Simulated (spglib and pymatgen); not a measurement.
Consider the following.

```xyz
8
Lattice="5.0235 0.0000 0.0000 0.0000 5.1546 0.0000 0.0000 0.0000 2.7871" Properties=species:S:1:pos:R:3 pbc="T T T"
Li     0.0000     2.5773     0.0000
Li     2.5117     0.0000     1.3936
Ru     2.5117     2.5773     1.3936
Ru     0.0000     0.0000     0.0000
O      3.3677     3.8751     0.0000
O      1.6558     1.2795     0.0000
O      0.8559     3.8568     1.3936
O      4.1675     1.2978     1.3936
```

Question: Determine the space group and list the independent atoms.

Answer: Orthorhombic, point group mmm, Pearson symbol oP8; the primitive cell holds 8 atoms. Sites, in one of the equivalent choices of origin:

Space group Pnnm (No. 58); a = 5.0235 Å, b = 5.1546 Å, c = 2.7871 Å, α = 90.00°, β = 90.00°, γ = 90.00°

```json
[
 {"atom": "Li", "site": "2c", "symmetry": "..2/m", "x": "0.0000", "y": "0.5000", "z": "0.0000"},
 {"atom": "Ru", "site": "2a", "symmetry": "..2/m", "x": "0.0000", "y": "0.0000", "z": "0.0000"},
 {"atom": "O", "site": "4g", "symmetry": "..m", "x": "0.3296", "y": "0.2482", "z": "0.0000"}
]
```

Coordinates from mp-28254 of the Materials Project (computed, not measured). By spglib and pymatgen, symprec 0.01 Å.
